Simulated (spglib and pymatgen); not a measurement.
# SrAl$_{2}$SiN$_{2}$O$_{3}$: one structure

The cell below is in an arbitrary setting: basis, origin, orientation and order of atoms are not standard.

```
SrAl2SiN2O3
1.0
   13.29501    -4.46471    -0.31196
   -7.10306    -6.35710     0.07227
  -12.42123     7.34387    -3.65582
Al N O Si Sr
8 8 12 4 4
Direct
  0.10804   0.25330   0.50935
  0.69054   0.44280   0.71035
  0.22264   0.78230   0.53835
  0.66314   0.59280   0.36035
  0.51714   0.27020   0.03695
  0.57364   0.69670   0.47495
  0.83494   0.76540   0.03215
  0.80144   0.33890   0.61715
  0.71734   0.87960   0.98225
  0.50994   0.34320   0.27485
  0.05304   0.93190   0.90485
  0.71144   0.10370   0.57665
  0.82664   0.11710   0.17845
  0.30654   0.15600   0.75865
  0.17194   0.69240   0.12405
  0.11464   0.91850   0.47985
  0.81374   0.53230   0.25555
  0.45134   0.50330   0.72655
  0.70594   0.33670   0.64775
  0.94994   0.86290   0.00465
  0.29194   0.56680   0.98255
  0.82314   0.23100   0.34955
  0.11814   0.78030   0.67285
  0.35814   0.46880   0.38455
  0.23254   0.80460   0.42315
  0.73474   0.69890   0.50995
  0.48554   0.25530   0.64785
  0.15214   0.17270   0.81445
  0.22314   0.89490   0.15625
  0.33134   0.99150   0.76445
  0.11814   0.14070   0.90205
  0.03314   0.04410   0.31705
  0.90374   0.14620   0.92455
  0.03054   0.47080   0.22675
  0.29994   0.56480   0.82075
  0.47154   0.88940   0.16775
```

Task: Reduce this cell to its standard setting and name the space group.

Result: Orthorhombic, point group 222, Pearson symbol oP36; the primitive cell holds 36 atoms. Sites, in one of the equivalent choices of origin:

Space group P2₁2₁2₁ (No. 19); a = 4.980 Å, b = 8.129 Å, c = 11.433 Å, α = β = γ = 90.00°

| atom | site | symmetry | x | y | z |
|---|---|---|---|---|---|
| Sr | 4a | 1 | 0.5112 | 0.0407 | 0.1623 |
| Al | 4a | 1 | 0.0004 | 0.3363 | 0.1613 |
| Al | 4a | 1 | 0.0111 | 0.0283 | 0.9572 |
| Si | 4a | 1 | 0.0058 | 0.2017 | 0.4254 |
| N | 4a | 1 | 0.2942 | 0.1574 | 0.5067 |
| N | 4a | 1 | 0.1645 | 0.5182 | 0.0936 |
| O | 4a | 1 | 0.1486 | 0.1311 | 0.8321 |
| O | 4a | 1 | 0.1254 | 0.2913 | 0.3038 |
| O | 4a | 1 | 0.0439 | 0.1522 | 0.0833 |

Coordinates from mp-554390 of the Materials Project (computed, not measured). (spglib and pymatgen; tolerance 0.01 Å.)
